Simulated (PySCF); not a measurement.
Gas-phase reaction: AlF3 ⇌ Al + 3 F

Energies from PySCF, thermal terms from the rigid-rotor harmonic-oscillator model, ideal gas at 1 bar. Table values come from the NASA 1993 polynomials. † marks an energy on the PBE0/def2-TZVP geometry and frequencies. Open shells (unrestricted): Al (multiplicity 2), F (multiplicity 2); the rest are closed-shell singlets. Spin-orbit splitting is ignored; it lowers the true energy and changes the entropy of Al, F. The table's entry may be an old estimate for AlF3 (not checked at source).

PBE0/def2-SVP† gives ΔH°(298 K) = 1686.3 kJ.

Problem. What does BLYP/def2-TZVP† give, and where does the table lie?

Solution. BLYP/def2-TZVP†: 1742.8 kJ. Table: 1777.2 kJ.
